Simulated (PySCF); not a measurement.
Gas-phase reaction: 2 N + 2 H₂ + Si₂H₆ ⇌ 2 H₃SiNH₂

Computed with PySCF and rigid-rotor harmonic-oscillator thermochemistry at 1 bar. † marks an energy on the PBE0/def2-TZVP geometry and frequencies. MP2 freezes the core. Open shells (unrestricted): N (multiplicity 4); the rest are closed-shell singlets. H₃SiNH₂: computed as isolated molecules; such fragments, hydroxides, amides, oligomers or adducts are transient or little studied in the gas. MP2 isn't extrapolated to the basis-set limit.

HF/def2-TZVP† gives ΔH°(298 K) = -621 kJ.

Question: What do MP2/def2-SVP†, ωB97X-V/def2-TZVP†, r2SCAN/def2-TZVP† give?

Answer: MP2/def2-SVP†: -1024 kJ; ωB97X-V/def2-TZVP†: -1126 kJ; r2SCAN/def2-TZVP†: -1088 kJ. For scale, ΔH°(298 K) is -621 kJ at this level, -1130 kJ at ωB97M-V/def2-TZVP†, and runs from -1364 to -554 kJ over the 19 levels computed.
